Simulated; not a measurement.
Reaction (SMILES): [SiH2]=[SiH2] (Si2H4) → [SiH2]=[SiH2] (Si2H4) as doublet, charge +1 + e-

Property: adiabatic ionisation energy (0 K, with zero-point energies), in eV. Set-up: non-relativistic; 6-311+G** with 5d, 6d on Na to Ar; spin-orbit terms left out; valence correlation only; UHF or UKS for open shells; LANL2DZ with its own core potentials from Na on; 6-31G* and kin with 6d, 5d where marked. First-principles rows: single points at B3LYP-D3(BJ) geometries, with unscaled harmonic terms from B3LYP/6-31G* at its own minima. The Hartree-Fock reference of [SiH2]=[SiH2] (Si2H4) is unstable towards a lower, spin-broken solution. The spin state of an ion or metal species was assumed, not searched.

| level | program | adiabatic ionisation energy (0 K, with zero-point energies) (eV) |
|---|---|---|
| MP2/STO-3G | unnamed code | 4.17 |
| MP2/3-21G | unnamed code | 7.60 |
| MP2/LANL2DZ | unnamed code | 7.66 |
| MP2/6-31G* | unnamed code | 7.54 |
| MP2/6-311+G** | unnamed code | 7.66 |

No value to compare with is used here. The 5 habitual levels span 4.17 (MP2/STO-3G) to 7.66 eV (MP2/6-311+G**).

The sets are all those run for this method; runs whose electronic state is in doubt are left out.
